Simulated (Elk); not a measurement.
**Elk run on CuI (P1, 2 atoms in the cell): self-consistent single point**

Method: PBE, all-electron FP-LAPW, Elk's shipped species files, APW+lo basis with extra local orbitals (Elk).

Input:

```
tasks
  0

xctype
  20

rgkmax
  7.5

gmaxvr
  16.0

nxlo
  2

lorbcnd
  .true.

rmtscf
  0.92

lmaxi
  3

swidth
  0.000367493

maxscl
  100

scale
  8.084240852

avec
    0.0000000000    0.7071067812    0.7071067812
    0.7071067812    0.0000000000    0.7071067812
    0.7071067812    0.7071067812    0.0000000000

atoms
  2
  'Cu.in'
  1
  0.0034750000  0.0012650000  0.0005600000    0.0 0.0 0.0
  'I.in'
  1
  0.2465250000  0.2487350000  0.2494400000    0.0 0.0 0.0

ngridk
  6 6 6
```

Log, with long lists cut:

```
│ Elk code version 10.2.4 │

All units are atomic (Hartree, Bohr, etc.)

│ Ground-state run starting from atomic densities │

Lattice vectors :
   0.000000000       5.716421527       5.716421527
   5.716421527       0.000000000       5.716421527
   5.716421527       5.716421527       0.000000000

Unit cell volume      :    373.5964440
Brillouin zone volume :   0.6639522871

Muffin-tin inner radius fraction :   0.1000000000E-01

Nuclei treated as point charges

Species :    1 (Cu)
 parameters loaded from : Cu.in
 name : copper
 nuclear charge    :   -29.00000000
 electronic charge :    29.00000000
 atomic mass :    115837.2717
 muffin-tin radius :    2.208000000
 number of radial points in muffin-tin :    497
 atomic positions (lattice), magnetic fields (Cartesian) :
   1 :   0.00000000  0.00000000  0.00000000    0.00000000  0.00000000  0.00000000

Species :    2 (I)
 parameters loaded from : I.in
 name : iodine
 nuclear charge    :   -53.00000000
 electronic charge :    53.00000000
 atomic mass :    231332.6970
 muffin-tin radius :    2.392000000
 number of radial points in muffin-tin :    597
 atomic positions (lattice), magnetic fields (Cartesian) :
   1 :   0.24305000  0.24747000  0.24888000    0.00000000  0.00000000  0.00000000

Total number of atoms per unit cell :    2

Spin treatment :
 spin-unpolarised

Number of Bravais lattice symmetries :   48
Number of crystal symmetries         :    1
Crystal has no inversion symmetry
Complex Hermitian eigensolver will be used

k-point grid :      6     6     6
k-point offset :    0.000000000       0.000000000       0.000000000
k-point set is reduced with full crystal symmetry group
Total number of k-points :      216

Muffin-tin radius times maximum |G+k| :    7.500000000
 using average radius
Maximum |G+k| for APW functions       :    3.260869565
Maximum (1/2)|G+k|²                   :    5.316635161
Maximum |G| for potential and density :    16.00000000
 potential will be trimmed for |G| > 2 gkmax
Constant for pseudocharge density :   10
Radial integration step length :    4

G-vector grid sizes :     42    42    42
Number of G-vectors :    25821

Maximum angular momentum used for
 APW functions                      :    8
 outer part of muffin-tin           :    6
 inner part of muffin-tin           :    3

Total nuclear charge    :   -82.00000000
Total core charge       :    48.00000000
Total valence charge    :    34.00000000
Total excess charge     :    0.000000000
Total electronic charge :    82.00000000

Effective Wigner radius, rₛ :    1.028411104

Number of empty states         :    8
Total number of valence states :   25
Total number of core states    :   48

Conduction state local-orbitals added automatically
Total number of local-orbitals :  162

Exchange-correlation functional :     20     0     0
 Perdew-Burke-Ernzerhof, Phys. Rev. Lett. 77, 3865 (1996)
 gradient requirement :    1
 generalised gradient approximation (GGA)

Smearing type :    3
 Fermi-Dirac
Smearing width :   0.3674930000E-03
Effective electronic temperature (K) :    116.0451112

Mixing type :    3
 Broyden mixing, J. Phys. A: Math. Gen. 17, L317 (1984)

Kohn-Sham potential initialised from atomic data
│ Self-consistent loop started │
│ Loop number : 1 │
 total energy                :     -8773.90490769
│ Loop number : 2 │
 total energy                :     -8774.03834010
RMS change in Kohn-Sham potential (target) :   0.1637687779     (  0.1000000000E-05)
Absolute change in total energy (target)   :   0.1334324114     (  0.1000000000E-03)
│ Loop number : 3 │
 total energy                :     -8774.66713574
RMS change in Kohn-Sham potential (target) :   0.1502131354     (  0.1000000000E-05)
Absolute change in total energy (target)   :   0.6621537433     (  0.1000000000E-03)
│ Loop number : 4 │
 total energy                :     -8774.59426745
RMS change in Kohn-Sham potential (target) :   0.1509796721     (  0.1000000000E-05)
Absolute change in total energy (target)   :   0.9267014528E-01 (  0.1000000000E-03)
│ Loop number : 5 │
 total energy                :     -8770.46536158
RMS change in Kohn-Sham potential (target) :   0.2161464160     (  0.1000000000E-05)
Absolute change in total energy (target)   :    4.105738335     (  0.1000000000E-03)
   [... lines left out ...]
Absolute change in total energy (target)   :   0.3563949469E-02 (  0.1000000000E-03)
│ Loop number : 15 │
 total energy                :     -8774.26638210
RMS change in Kohn-Sham potential (target) :   0.7546835229E-05 (  0.1000000000E-05)
Absolute change in total energy (target)   :   0.1134458258E-02 (  0.1000000000E-03)
│ Loop number : 16 │
 total energy                :     -8774.26600445
RMS change in Kohn-Sham potential (target) :   0.1901835211E-05 (  0.1000000000E-05)
Absolute change in total energy (target)   :   0.9403519107E-04 (  0.1000000000E-03)
│ Loop number : 17 │
 total energy                :     -8774.26592838
RMS change in Kohn-Sham potential (target) :   0.1047604059E-05 (  0.1000000000E-05)
Absolute change in total energy (target)   :   0.9957416114E-04 (  0.1000000000E-03)
│ Loop number : 18 │
 total energy                :     -8774.26589516
RMS change in Kohn-Sham potential (target) :   0.3695711536E-06 (  0.1000000000E-05)
Absolute change in total energy (target)   :   0.5812025665E-04 (  0.1000000000E-03)
Convergence targets achieved

│ Loop number : 19 │

Energies :
 Fermi                       :     0.171595204074
 sum of eigenvalues          :     -5288.19874677
 electron kinetic            :      9228.44105367
 core electron kinetic       :      8854.11397374
 Coulomb                     :     -17753.2177113
 Coulomb potential           :     -14191.5019342
 nuclear-nuclear             :     -729.149293942
 electron-nuclear            :     -19856.6349006
 Hartree                     :      2832.56648319
 Madelung                    :     -10657.4667442
 xc potential                :     -325.137866225
 exchange                    :     -245.275368612
 correlation                 :     -4.21387967780
 electron entropic           :    -0.739412953696E-12
 total energy                :     -8774.26590596

Density of states at Fermi energy :   0.2743500825E-06
 (states/Hartree/unit cell)

Estimated indirect band gap :   0.4017957184E-01
 from k-point      1 to k-point      1
Estimated direct band gap   :   0.4017957184E-01
 at k-point      1

Charges :
 core                        :    48.00000000
 valence                     :    34.00000000
 interstitial                :    3.941807789
 muffin-tins (core leakage)
  species :    1 (Cu)
   atom    1                 :    27.78087073     (  0.4818892954E-03)
  species :    2 (I)
   atom    1                 :    50.27732148     (  0.6860991499E-03)
 total in muffin-tins        :    78.05819221
 total calculated charge     :    81.99154966
 total charge                :    82.00000000
 error                       :   0.8450343908E-02

│ Self-consistent loop stopped │
```

The run converged in 19 iterations. The count includes the last loop, which Elk runs after its targets are met.

The starting cell has typed, rounded lattice constants, without a prior relaxation at this level. Its atoms were displaced at random from the sites of space group no. 216. Spin-orbit coupling is off. Values depend on the basis (sphere radii, cutoffs, local orbitals), which need not be converged.

Cost on one core of a shared machine: roughly 5 min.
